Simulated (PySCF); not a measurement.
Gas-phase reaction: HBNH + H₂BNH₂ → 2 BH₃ + N₂

Method: PySCF energies plus ideal-gas RRHO corrections (1 bar). † marks an energy on the PBE0/def2-TZVP geometry and frequencies; other levels use their own. All species are closed-shell singlets. HBNH, H₂BNH₂: computed as isolated molecules; such fragments, hydroxides, amides, oligomers or adducts are transient or little studied in the gas.

PBE/def2-SVP gives ΔH°(298 K) = 290 kJ.

Problem. What do r2SCAN/def2-TZVP†, PBE0/def2-TZVP, PBE0/def2-SVP† give?

Solution. r2SCAN/def2-TZVP†: 263 kJ; PBE0/def2-TZVP: 263 kJ; PBE0/def2-SVP†: 285 kJ. For scale, ΔH°(298 K) is 290 kJ at this level, 243 kJ at ωB97M-V/def2-TZVP†, and runs from 115 to 367 kJ over the 20 levels computed († marks an energy on the PBE0/def2-TZVP geometry).
